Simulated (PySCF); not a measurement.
Gas-phase reaction: GaH₃.NH₃ + 3 Cl → GaCl₃ + NH + 5 H

Method: PySCF energies plus ideal-gas RRHO corrections (1 bar). † marks an energy on the PBE0/def2-TZVP geometry and frequencies. MP2 freezes the core. Open shells (unrestricted): Cl (multiplicity 2, electronic degeneracy 6), NH (multiplicity 3), H (multiplicity 2); the rest are closed-shell singlets. Spin-orbit splitting is ignored; it lowers the true energy and changes the entropy of Cl. Ga: all electrons, no relativistic terms. Adducts (GaH₃.NH₃) have no counterpoise correction, and HF, PBE, BLYP, B3LYP and PBE0 lack dispersion. GaH₃.NH₃: computed as isolated molecules; such fragments, hydroxides, amides, oligomers or adducts are transient or little studied in the gas. MP2 isn't extrapolated to the basis-set limit; its ΔH°(298 K) is 544.0 kJ in def2-SVP and 548.3 kJ in def2-TZVPP. The harmonic model lacks anharmonicity and excited electronic states, which grow with temperature; levels with a mode under 35 cm⁻¹ are left out. Soft modes under 120 cm⁻¹ make the harmonic entropy rough for GaH₃.NH₃.

```json
[
 {"level": "HF/def2-TZVP†", "ΔE electronic, kJ": "499", "ΔH°(298 K), kJ": "398", "ΔS°(298 K), J/K": "292", "ΔG°(1600 K), kJ": "-127"},
 {"level": "M06-2X/def2-TZVP†", "ΔE electronic, kJ": "674", "ΔH°(298 K), kJ": "573", "ΔS°(298 K), J/K": "292", "ΔG°(1600 K), kJ": "48"},
 {"level": "MP2/def2-SVP†", "ΔE electronic, kJ": "646", "ΔH°(298 K), kJ": "544", "ΔS°(298 K), J/K": "292", "ΔG°(1600 K), kJ": "19"},
 {"level": "MP2/def2-TZVPP†", "ΔE electronic, kJ": "650", "ΔH°(298 K), kJ": "548", "ΔS°(298 K), J/K": "292", "ΔG°(1600 K), kJ": "24"},
 {"level": "PBE0/def2-SVP†", "ΔE electronic, kJ": "688", "ΔH°(298 K), kJ": "586", "ΔS°(298 K), J/K": "292", "ΔG°(1600 K), kJ": "62"},
 {"level": "r2SCAN/def2-TZVP†", "ΔE electronic, kJ": "685", "ΔH°(298 K), kJ": "583", "ΔS°(298 K), J/K": "292", "ΔG°(1600 K), kJ": "58"}
]
```
ΔH° is lowest at HF/def2-TZVP† and highest at PBE0/def2-SVP†. No reference value is set beside these.
